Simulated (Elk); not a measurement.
# Rb2NiO2: moments or none, part 2 of 3

Wanted: the moments of Rb2NiO2 and the energy gained by spin polarisation.

Elk 11.2.3 (patched build); PBE with U = 6.90 eV, J = 0.90 eV on Ni d; all-electron APW+lo, Dirac cores, scalar-relativistic bands.

So far. Step 2 (Start 1: ferro +): After 29 cycles the largest moment stands at 1.49 μB.

**3. Start 2: no spin polarisation**

This run holds no moments, which gives a state to set the others against.

The input, elk.in:

```
tasks
  0

xctype
  20

rgkmax
  7.0

nempty
  12

swidth
  0.003

epsengy
  1e-05

maxscl
  100

lmaxi
  2

sppath
  './'

avec
  -3.93629951760 3.93629951760 12.42116981717
  3.93629951760 -3.93629951760 12.42116981717
  3.93629951760 3.93629951760 -12.42116981717

atoms
  3
  'Rb.in'
  2
  0.3451000000 0.3451000000 0.0000000000   0.000000 0.000000 0.000000
  0.6549000000 0.6549000000 0.0000000000   0.000000 0.000000 0.000000
  'Ni.in'
  1
  0.0000000000 0.0000000000 0.0000000000   0.000000 0.000000 0.000000
  'O.in'
  2
  0.1273000000 0.1273000000 0.0000000000   0.000000 0.000000 0.000000
  0.8727000000 0.8727000000 0.0000000000   0.000000 0.000000 0.000000

ngridk
  6 6 6

dft+u
  1 1
  2 2 0.253570 0.033074
```

The run is started by

```
OMP_NUM_THREADS=4 elk
```

Numbers of over 12 decimals in the logs are rounded to 6 here.

Output:

```text
Warning(gndstate): core states of species 2 leak from the muffin-tin :   0.7298011471E-02
Warning(gndstate): forces or DFT+U at lmaxo under 8 : 6
  [figures from our tests cut]: type lmaxo 8 and lmaxapw 10

--- INFO.OUT ---
┌─────────────────────────┐
│ Elk code version 11.2.3 │
└─────────────────────────┘

All units are atomic (Hartree, Bohr, etc.)

┌─────────────────────────────────────────────────┐
│ Ground-state run starting from atomic densities │
└─────────────────────────────────────────────────┘

Lattice vectors :
  -3.936299518       3.936299518       12.42116982
   3.936299518      -3.936299518       12.42116982
   3.936299518       3.936299518      -12.42116982

Species : 1 (Rb)
 parameters loaded from : Rb.in
 name : rubidium
 nuclear charge    :   -37.00000000
 electronic charge :    37.00000000
 atomic mass :    155798.2686
 muffin-tin radius :    2.600000000
 number of radial points in muffin-tin :   1193
 inner part over the whole radius :   0.9947532429E-02
 number on inner part of muffin-tin    :    847
 approximate nuclear radius :   0.7999050501E-04
 number of mesh points to nuclear radius :    413
 atomic positions (lattice), magnetic fields (Cartesian) :
  1 :   0.34510000  0.34510000  0.00000000    0.00000000  0.00000000  0.00000000
  2 :  -0.34510000 -0.34510000  0.00000000    0.00000000  0.00000000  0.00000000

Species : 2 (Ni)
 parameters loaded from : Ni.in
 name : nickel
 nuclear charge    :   -28.00000000
 electronic charge :    28.00000000
 atomic mass :    106991.5231
 muffin-tin radius :    1.778531335
 number of radial points in muffin-tin :    993
 inner part over the whole radius :   0.9897513565E-02
 number on inner part of muffin-tin    :    695
 approximate nuclear radius :   0.7325707712E-04
 number of mesh points to nuclear radius :    341
 atomic positions (lattice), magnetic fields (Cartesian) :
  1 :   0.00000000  0.00000000  0.00000000    0.00000000  0.00000000  0.00000000

Species : 3 (O)
 parameters loaded from : O.in
 name : oxygen
 nuclear charge    :   -8.000000000
 electronic charge :    8.000000000
 atomic mass :    29165.12205
 muffin-tin radius :    1.333898501
 number of radial points in muffin-tin :    593
 inner part over the whole radius :   0.9918826141E-02
 number on inner part of muffin-tin    :    404
 approximate nuclear radius :   0.5115538663E-04
 number of mesh points to nuclear radius :    176
 atomic positions (lattice), magnetic fields (Cartesian) :
  1 :   0.12730000  0.12730000  0.00000000    0.00000000  0.00000000  0.00000000
  2 :  -0.12730000 -0.12730000  0.00000000    0.00000000  0.00000000  0.00000000

Total number of atoms per unit cell :    5
Total muffin-tin volume :    190.6928951
 ratio of muffin-tin to unit cell volume :   0.2477055559

Spin treatment :
 spin-unpolarised

Number of Bravais lattice symmetries :   16
Number of crystal symmetries         :   16
Crystal has inversion symmetry
Real symmetric eigensolver will be used

k-point grid :      6     6     6
k-point offset :    0.000000000       0.000000000       0.000000000
k-point set is reduced with full crystal symmetry group
Total number of k-points :       30

Muffin-tin radius times maximum |G+k| :    7.000000000
 using average radius
Maximum |G+k| for APW functions       :    3.628323522
Maximum (1/2)|G+k|²                   :    6.582365789
Maximum |G| for potential and density :    12.00000000
Constant for pseudocharge density :    8
 order of it for each species :   15  15  13
 order of it for pair densities of each species (exact exchange by exxq0 0: 15) :   15   8   4
Radial integration step length :    1

G-vector grid sizes :     54    54    54
Number of G-vectors :    22371

Maximum angular momentum used for
 APW functions            :    8
 outer part of muffin-tin :    6
 inner part of muffin-tin :    2

Number of empty states         :     60
Total number of valence states :     84
Total number of core states    :     72

Third-order local-orbitals added for an l without core states : T
Total number of local-orbitals :     54

Exchange-correlation functional :     20     0     0
 Perdew-Burke-Ernzerhof, Phys. Rev. Lett. 77, 3865 (1996)
 gradient requirement :    1
 generalised gradient approximation (GGA)

DFT+U calculation
 fully localised limit (FLL)
 see Phys. Rev. B 52, R5467 (1995)
 species : 2 (Ni), l = 2, U =   0.25357000, J =   0.03307400

Smearing type :    3
 Fermi-Dirac
Smearing width :   0.3000000000E-02
Effective electronic temperature (K) :    947.3250744

Mixing type :    3
 Broyden mixing, J. Phys. A: Math. Gen. 17, L317 (1984)

Kohn-Sham potential initialised from atomic data

┌──────────────────────────────┐
│ Self-consistent loop started │
└──────────────────────────────┘

┌─────────────────┐
│ Loop number : 1 │
└─────────────────┘

Energies :
 Fermi                       :    -0.44299377120785E-01
 sum of occupied eigenvalues :     -4462.8359611152
 electron kinetic            :      7828.6561957596
 core electron kinetic       :      7561.1711322667
 Coulomb                     :     -15181.628490362
 Coulomb potential           :     -11913.682265374
 nuclear-nuclear             :     -863.65001278301
 electron-nuclear            :     -16735.719528595
 Hartree                     :      2417.7410510167
 Madelung                    :     -9224.7873576745
 xc potential                :     -377.80989150054
 exchange                    :     -277.40454062750
 correlation                 :     -5.505274
 DFT+U                       :     0.583866
 electron entropic           :    -0.97755641895759E-02
 total energy                :     -7635.3080192249

Density of states at Fermi energy :    375.5730232
 (states/Hartree/unit cell)

Estimated indirect band gap :   0.5332547517E-04
 from k-point 29 to k-point 2
Estimated direct band gap   :   0.1253039031E-02
 at k-point 28

Charges :
 core                        :    72.00000000
 valence                     :    46.00000000
 interstitial                :    8.518190295
 muffin-tins (core leakage)
  species : 1 (Rb)
   atom 1                    :    35.29702932     (  0.9384698563E-04)
   atom 2                    :    35.29702932     (  0.9384698563E-04)
  species : 2 (Ni)
   atom 1                    :    25.52476573     (  0.7267830230E-02)
  species : 3 (O)
   atom 1                    :    6.681492665     (  0.2481123162E-05)
   atom 2                    :    6.681492665     (  0.2481123162E-05)
 total in muffin-tins        :    109.4818097
 total calculated charge     :    117.9924284
 total charge                :    118.0000000
 error                       :   0.7571607226E-02

[... earlier loops left out ...]

┌──────────────────┐
│ Loop number : 28 │
└──────────────────┘

Energies :
 Fermi                       :     0.129297
 sum of occupied eigenvalues :     -4449.4293152595
 electron kinetic            :      7827.6407036280
 core electron kinetic       :      7559.9931621075
 Coulomb                     :     -15179.840369699
 Coulomb potential           :     -11909.719483506
 nuclear-nuclear             :     -863.65001278301
 electron-nuclear            :     -16735.853103858
 Hartree                     :      2419.6627469418
 Madelung                    :     -9224.9806279458
 xc potential                :     -367.35053538161
 exchange                    :     -276.91169025937
 correlation                 :     -5.507901
 DFT+U                       :     0.617380
 electron entropic           :    -0.71449422511758E-02
 total energy                :     -7634.0090219117

Density of states at Fermi energy :    272.0985008
 (states/Hartree/unit cell)

Estimated indirect band gap :   0.6357521181E-04
 from k-point 7 to k-point 22
Estimated direct band gap   :   0.4084874825E-02
 at k-point 16

Charges :
 core                        :    72.00000000
 valence                     :    46.00000000
 interstitial                :    9.074215409
 muffin-tins (core leakage)
  species : 1 (Rb)
   atom 1                    :    35.42642937     (  0.9295309470E-04)
   atom 2                    :    35.42642937     (  0.9295309470E-04)
  species : 2 (Ni)
   atom 1                    :    25.78244278     (  0.7298011471E-02)
  species : 3 (O)
   atom 1                    :    6.145241532     (  0.2504346205E-05)
   atom 2                    :    6.145241532     (  0.2504346205E-05)
 total in muffin-tins        :    108.9257846
 total calculated charge     :    117.9924216
 total charge                :    118.0000000
 error                       :   0.7578393477E-02

┌──────────────────────────────┐
│ Self-consistent loop stopped │
└──────────────────────────────┘

Warning : core states of species 2 leak from the muffin-tin :   0.7298011471E-02

Warning : forces or DFT+U at lmaxo under 8 : 6

Wrote STATE.OUT
```

Elapsed: 2.1 min, on 4 threads of Arm Neoverse V1, shared host; peak memory 0.4 GiB.

Numbers from this step:

- density of states at the Fermi level: 9.999 states/eV/cell
- final state: non-magnetic (no spin polarisation)

It lies 2041 meV a seeded atom over the first start.

**4. Another try**

A slip in the input shows what the program catches and what it lets pass.

The input, elk.in:

```
tasks
  0

xctype
  20

rgkmax
  7.0

nempty
  12

swidth
  0.003

reducebf
  0.6

epsengy
  1e-05

maxscl
  100

lmaxi
  2

spinpol
  .true.

sppath
  './'

avec
  -3.93629951760 3.93629951760 12.42116981717
  3.93629951760 -3.93629951760 12.42116981717
  3.93629951760 3.93629951760 -12.42116981717

atoms
  3
  'Rb.in'
  2
  0.3451000000 0.3451000000 0.0000000000   0.000000 0.000000 0.000000
  0.6549000000 0.6549000000 0.0000000000   0.000000 0.000000 0.000000
  'Ni.in'
  1
  0.0000000000 0.0000000000 0.0000000000   0.000000 0.000000 -0.300000
  'O.in'
  2
  0.1273000000 0.1273000000 0.0000000000   0.000000 0.000000 0.000000
  0.8727000000 0.8727000000 0.0000000000   0.000000 0.000000 0.000000

ngridk
  6 6 6

dft+u
  1 1
  2 2 6.9000 0.9000
```

The run is started by

```
OMP_NUM_THREADS=4 elk
```

Output:

```text
┌─────────────────────────┐
│ Elk code version 11.2.3 │
└─────────────────────────┘

All units are atomic (Hartree, Bohr, etc.)

┌─────────────────────────────────────────────────┐
│ Ground-state run starting from atomic densities │
└─────────────────────────────────────────────────┘

Lattice vectors :
  -3.936299518       3.936299518       12.42116982
   3.936299518      -3.936299518       12.42116982
   3.936299518       3.936299518      -12.42116982

Species : 1 (Rb)
 muffin-tin radius :    2.600000000
 atomic positions (lattice), magnetic fields (Cartesian) :
  1 :   0.34510000  0.34510000  0.00000000    0.00000000  0.00000000  0.00000000
  2 :  -0.34510000 -0.34510000  0.00000000    0.00000000  0.00000000  0.00000000

Species : 2 (Ni)
 muffin-tin radius :    1.778531335
 atomic positions (lattice), magnetic fields (Cartesian) :
  1 :   0.00000000  0.00000000  0.00000000    0.00000000  0.00000000 -0.30000000

Species : 3 (O)
 muffin-tin radius :    1.333898501
 atomic positions (lattice), magnetic fields (Cartesian) :
  1 :   0.12730000  0.12730000  0.00000000    0.00000000  0.00000000  0.00000000
  2 :  -0.12730000 -0.12730000  0.00000000    0.00000000  0.00000000  0.00000000

Total number of atoms per unit cell :    5
Total muffin-tin volume :    190.6928951
 ratio of muffin-tin to unit cell volume :   0.2477055559

Spin treatment :
 spin-polarised
 global magnetic field (Cartesian) :    0.000000000       0.000000000       0.000000000
 collinear magnetisation in z-direction

Number of Bravais lattice symmetries :   16
Number of crystal symmetries         :   16
Crystal has inversion symmetry
Real symmetric eigensolver will be used

k-point grid :      6     6     6
k-point offset :    0.000000000       0.000000000       0.000000000
k-point set is reduced with full crystal symmetry group
Total number of k-points :       30

Muffin-tin radius times maximum |G+k| :    7.000000000
 using average radius
Maximum |G+k| for APW functions       :    3.628323522
Maximum (1/2)|G+k|²                   :    6.582365789
Maximum |G| for potential and density :    12.00000000
Constant for pseudocharge density :    8
 order of it for each species :   15  15  13
 order of it for pair densities of each species (exact exchange by exxq0 0: 15) :   15   8   4
Radial integration step length :    1

G-vector grid sizes :     54    54    54
Number of G-vectors :    22371

Maximum angular momentum used for
 APW functions            :    8
 outer part of muffin-tin :    6

Number of empty states         :     60
Total number of valence states :    168
Total number of core states    :     72

Third-order local-orbitals added for an l without core states : T
Total number of local-orbitals :     54

Exchange-correlation functional :     20     0     0
 Perdew-Burke-Ernzerhof, Phys. Rev. Lett. 77, 3865 (1996)
 gradient requirement :    1
 generalised gradient approximation (GGA)

DFT+U calculation
 fully localised limit (FLL)
 see Phys. Rev. B 52, R5467 (1995)
 species : 2 (Ni), l = 2, U =   6.90000000, J =   0.90000000

Smearing type :    3
 Fermi-Dirac
Smearing width :   0.3000000000E-02
Effective electronic temperature (K) :    947.3250744

Mixing type :    3
 Broyden mixing, J. Phys. A: Math. Gen. 17, L317 (1984)

Kohn-Sham potential initialised from atomic data

┌──────────────────────────────┐
│ Self-consistent loop started │
└──────────────────────────────┘

[... earlier loops left out ...]

┌──────────────────┐
│ Loop number : 26 │
└──────────────────┘

[key lines of the parts left out:]
total energy                :     -7629.2721218041
```

It took 5 min on 4 threads; peak memory 0.49 GiB.

The run was cut off at its time limit.

The fault put into the input: U and J typed in eV where Hartree is read.

After 25 loops the RMS change of the potential stands at 1e-01 Ha, and it does not fall steadily.

The block reads Hartree, so these values are 27 times too large.

**5. The states side by side**

These are free energies at a smearing of 0.0816 eV, so its entropy term is in the differences. They are divided by the number of seeded atoms, so that cells of unlike size compare.

Orders:

| start | final state | typed order kept | energy over the lowest (meV a seeded atom) | largest sphere moment (μB) | net moment (μB a primitive cell) | DOS at the Fermi level (states/eV a primitive cell) | mesh matched | CPU time (s) |
| --- | --- | --- | --- | --- | --- | --- | --- | --- |
| ferro + | ferromagnetic | yes | 0 | 1.493 | 2 | 0 | yes | 1243 |
| no spin polarisation | non-magnetic | - | 2041 | 0 | 0 | 9.999 | yes | 455.6 |

(Part 2 of 3 ends here.)

[Logs and program files are shortened in this print: banners, set-up blocks, solver, clock and traceback lines can be left out without a mark of their own.]

[Logs are printed without paths, hosts, clocks, repeated set-up lines and the standing remarks that a program may print on its own settings, such as how far it seeks lower states.]

[Hosts, paths, dates, database ids (printed as entryN), source tags and the programs' standing remarks are cut or masked in the printed files.]

[Where a cell is said to come from a database of computed structures, the database is the Materials Project.]
